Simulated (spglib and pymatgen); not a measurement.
Zr8Ni21 in P-1

Space group P-1 (No. 2); a = 6.4512 Å, b = 8.0820 Å, c = 8.5668 Å, α = 75.35°, β = 68.03°, γ = 75.33°

```tsv
atom	site	symmetry	x	y	z
Zr	2i	1	0.5670	0.0376	0.2475
Zr	2i	1	0.2474	0.5597	0.6073
Zr	2i	1	0.2483	0.4365	0.0338
Zr	2i	1	0.0694	0.9044	0.3145
Ni	1a	-1	0.0000	0.0000	0.0000
Ni	2i	1	0.9020	0.2406	0.1525
Ni	2i	1	0.7133	0.1146	0.4702
Ni	2i	1	0.4847	0.3827	0.2443
Ni	2i	1	0.4847	0.7078	0.2743
Ni	2i	1	0.0992	0.2798	0.8458
Ni	2i	1	0.1191	0.5552	0.3486
Ni	2i	1	0.1363	0.2127	0.3424
Ni	2i	1	0.3034	0.2453	0.5414
Ni	2i	1	0.3164	0.0988	0.0358
Ni	2i	1	0.3176	0.7438	0.0480
```

Q: How many optical modes are there at Γ, of which symmetry, and which show in IR and Raman spectra?

A: Point group -1, 29 atoms in the primitive cell, 87 modes. Γ = 42Ag + 45Au. Acoustic: 3Au. IR active: 42Au. Raman active: 42Ag. Silent: none. (Labels as in phonopy's character tables, standard setting.)

Structure: Materials Project mp-30260, relaxed with DFT. (spglib and pymatgen; tolerance 0.01 Å.)
